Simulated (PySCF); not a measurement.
Gas-phase reaction: Si2O(OH)6 + 6 F = Si2O2 + 5 HOF + HF

Computed with PySCF and rigid-rotor harmonic-oscillator thermochemistry at 1 bar. † marks an energy on the PBE0/def2-TZVP geometry and frequencies. MP2 freezes the core. Open shells (unrestricted): F (multiplicity 2); the rest are closed-shell singlets. Spin-orbit splitting is ignored; it lowers the true energy and changes the entropy of F. B3LYP is the form with VWN-RPA correlation. Si2O(OH)6, Si2O2: computed as isolated molecules; such fragments, hydroxides, amides, oligomers or adducts are transient or little studied in the gas. MP2 isn't extrapolated to the basis-set limit.

MP2/def2-TZVPP† gives ΔH°(298 K) = 894 kJ.

Task: What do B3LYP/def2-TZVP†, LDA/def2-TZVP†, r2SCAN/def2-TZVP† give?

Result: B3LYP/def2-TZVP†: 799 kJ; LDA/def2-TZVP†: 380 kJ; r2SCAN/def2-TZVP†: 874 kJ. For scale, ΔH°(298 K) is 894 kJ at this level, 839 kJ at ωB97M-V/def2-TZVP†, and runs from 380 to 1812 kJ over the 18 levels computed.
